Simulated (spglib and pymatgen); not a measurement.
Space group Imma (No. 74); a = 6.234 Å, b = 8.873 Å, c = 6.309 Å, α = β = γ = 90.00°

```csv
atom,site,symmetry,x,y,z
Ba,4e,mm2,0.0000,0.2500,0.4891
Tb,4a,2/m..,0.0000,0.0000,0.0000
O,8g,.2.,0.2500,0.0479,0.2500
O,4e,mm2,0.0000,0.7500,0.0828
```

In the conventional cell, repeated periodically, the O atom at (0.2500, 0.0479, 0.2500) of the first cell is replaced by Sc; no atom relaxes.

### Question
Which space group has the crystal after this change?

### Answer
Monoclinic, point group 2 (order 2, from 8), Pearson symbol mP20. (No energy is implied.) Sites in one of the equivalent settings:

Space group P2 (No. 3); a = 6.2337 Å, b = 8.8733 Å, c = 6.3086 Å, α = 90.00°, β = 90.00°, γ = 90.00°

```
atom  site  symmetry       x       y       z
----  ----  --------  ------  ------  ------
Ba      2e         1  0.2500  0.2500  0.7609
Ba      2e         1  0.7500  0.7500  0.2609
Tb      2e         1  0.2500  0.5000  0.2500
Tb      2e         1  0.2500  0.0000  0.2500
O       1d         2  0.5000  0.9521  0.5000
Sc      1a         2  0.0000  0.0479  0.0000
O       1c         2  0.5000  0.0479  0.0000
O       1b         2  0.0000  0.9521  0.5000
O       2e         1  0.2500  0.2500  0.3328
O       2e         1  0.7500  0.7500  0.8328
O       1a         2  0.0000  0.4521  0.0000
O       1d         2  0.5000  0.5479  0.5000
O       1b         2  0.0000  0.5479  0.5000
O       1c         2  0.5000  0.4521  0.0000
```

Coordinates from mp-5735 of the Materials Project (computed, not measured). Analysis: spglib and pymatgen, 0.01 Å.
